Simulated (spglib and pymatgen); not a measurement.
Li$_{8}$Ce$_{7}$Ge$_{10}$ structure problem

Space group Cmmm (No. 65); a = 6.783 Å, b = 33.218 Å, c = 4.459 Å, α = 90.00°, β = 90.00°, γ = 90.00°

```
atom  site  symmetry       x       y       z
----  ----  --------  ------  ------  ------
Li      8q       ..m  0.1888  0.0753  0.5000
Li      8p       ..m  0.3128  0.1430  0.0000
Ce      4j       m2m  0.5000  0.3373  0.5000
Ce      4j       m2m  0.5000  0.2215  0.5000
Ce      4i       m2m  0.0000  0.4436  0.0000
Ce      2a       mmm  0.0000  0.0000  0.0000
Ge      8p       ..m  0.1867  0.2146  0.0000
Ge      4j       m2m  0.5000  0.1257  0.5000
Ge      4i       m2m  0.0000  0.0941  0.0000
Ge      4h       2mm  0.1893  0.5000  0.5000
```

Question: Which reflections appear in the electron diffraction pattern down [110]?

Answer: one of each Friedel pair, out to 0.64 1/Å (kinematic intensities, thin crystal, no double diffraction; above 0.5 % of the strongest):

```tsv
hkl	g (1/Å)	d (Å)	I (%)
2 -2 1	0.375	2.665	52
2 -2 -1	0.375	2.665	52
002	0.449	2.230	100
3 -3 0	0.451	2.215	1.3
3 -3 2	0.636	1.572	0.7
3 -3 -2	0.636	1.572	0.7
```

Structure: Materials Project mp-1192957, relaxed with DFT. Analysis: spglib and pymatgen, 0.01 Å.
